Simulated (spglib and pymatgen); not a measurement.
Space group Pbam (No. 55); a = 12.1840 Å, b = 14.3310 Å, c = 4.5941 Å, α = β = γ = 90.00°

```tsv
atom	site	symmetry	x	y	z
Ca	4g	..m	0.3224	0.0139	0.0000
Ca	4g	..m	0.0908	0.2480	0.0000
Ca	2a	..2/m	0.0000	0.0000	0.0000
In	4h	..m	0.3365	0.2133	0.5000
Sb	4h	..m	0.0364	0.4045	0.5000
Sb	4h	..m	0.1508	0.0935	0.5000
Sb	4g	..m	0.3381	0.3288	0.0000
```

Task: Generate every atomic position in the conventional cell.

Result: 26 atoms, in fractional coordinates:

| atom | x | y | z |
|---|---|---|---|
| Ca | 0.1776 | 0.5139 | 0.0000 |
| Ca | 0.3224 | 0.0139 | 0.0000 |
| Ca | 0.6776 | 0.9861 | 0.0000 |
| Ca | 0.8224 | 0.4861 | 0.0000 |
| Ca | 0.0908 | 0.2480 | 0.0000 |
| Ca | 0.4092 | 0.7480 | 0.0000 |
| Ca | 0.5908 | 0.2520 | 0.0000 |
| Ca | 0.9092 | 0.7520 | 0.0000 |
| Ca | 0.0000 | 0.0000 | 0.0000 |
| Ca | 0.5000 | 0.5000 | 0.0000 |
| In | 0.1635 | 0.7133 | 0.5000 |
| In | 0.3365 | 0.2133 | 0.5000 |
| In | 0.6635 | 0.7867 | 0.5000 |
| In | 0.8365 | 0.2867 | 0.5000 |
| Sb | 0.0364 | 0.4045 | 0.5000 |
| Sb | 0.4636 | 0.9045 | 0.5000 |
| Sb | 0.5364 | 0.0955 | 0.5000 |
| Sb | 0.9636 | 0.5955 | 0.5000 |
| Sb | 0.1508 | 0.0935 | 0.5000 |
| Sb | 0.3492 | 0.5935 | 0.5000 |
| Sb | 0.6508 | 0.4065 | 0.5000 |
| Sb | 0.8492 | 0.9065 | 0.5000 |
| Sb | 0.1619 | 0.8288 | 0.0000 |
| Sb | 0.3381 | 0.3288 | 0.0000 |
| Sb | 0.6619 | 0.6712 | 0.0000 |
| Sb | 0.8381 | 0.1712 | 0.0000 |

Coordinates from mp-649479 of the Materials Project (computed, not measured). By spglib and pymatgen, symprec 0.01 Å.
